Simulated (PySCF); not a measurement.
Gas-phase reaction: 2 SiH₂ + 4 Cl = 2 SiHCl₂ + H₂

Method: PySCF energies (xtb for GFN2) plus ideal-gas RRHO corrections (1 bar). † marks an energy on the PBE0/def2-TZVP geometry and frequencies; other levels use their own. MP2 and CCSD(T) freeze the core. 6-31G* has spherical d functions here. Open shells (unrestricted): Cl (multiplicity 2), SiHCl₂ (multiplicity 2); the rest are closed-shell singlets. GFN2 has no spin-polarisation term. Spin-orbit splitting is ignored; it lowers the true energy and changes the entropy of Cl. B3LYP is the form with VWN-RPA correlation. SiHCl₂: computed as isolated molecules; such fragments, hydroxides, amides, oligomers or adducts are transient or little studied in the gas. MP2 isn't extrapolated to the basis-set limit. CCSD(T) isn't extrapolated to the basis-set limit.

| level | ΔH°(298 K), kJ |
|---|---|
| B3LYP/6-31G* | -1218 |
| BLYP/def2-TZVP† | (withheld) |
| CCSD(T)/def2-SVP† | -1154 |
| GFN2-xTB | -1177 |
| MP2/def2-TZVPP† | (withheld) |
| PBE0/def2-TZVP | -1358 |
| ωB97M-V/def2-TZVP† | (withheld) |
| ωB97X-V/def2-TZVP† | (withheld) |

Fill in the missing entries.


- BLYP/def2-TZVP†, ΔH°(298 K), kJ: -1258
- MP2/def2-TZVPP†, ΔH°(298 K), kJ: -1379
- ωB97M-V/def2-TZVP†, ΔH°(298 K), kJ: -1324
- ωB97X-V/def2-TZVP†, ΔH°(298 K), kJ: -1333
